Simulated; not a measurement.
trifluoroiodomethane cation (CF₃I), SMILES FC(F)(F)I (connectivity only; charge and spin as stated), charge +1, multiplicity 2.

Geometry: PBE0-D3(BJ)/def2-SVP. The geometry has at least one imaginary mode, so it is a saddle point at that level. The spin state was assumed, not searched. The def2 effective core potentials stand for the cores of I; spin–orbit coupling is left out.

Two levels are set side by side: PBE/def2-SVPD and PBE0/def2-SVPD. Energy differences of separate SCF runs at the same geometry; the states with an electron removed or added have multiplicity 3 and 1. Differences are taken from unrounded values.

```json
[
 {"quantity": "vertical ionisation energy (eV)", "PBE0": "17.16"},
 {"quantity": "vertical electron affinity (eV)", "PBE0": "10.01"}
]
```

What does PBE give, and how far is it from PBE0? (Estimate from the structure and the level; the computed values follow.)


```
quantity                           PBE  PBE minus PBE0
-------------------------------  -----  --------------
vertical ionisation energy (eV)  17.01           -0.15
vertical electron affinity (eV)   9.91           -0.11
```

Here PBE gives about what the other level gives.
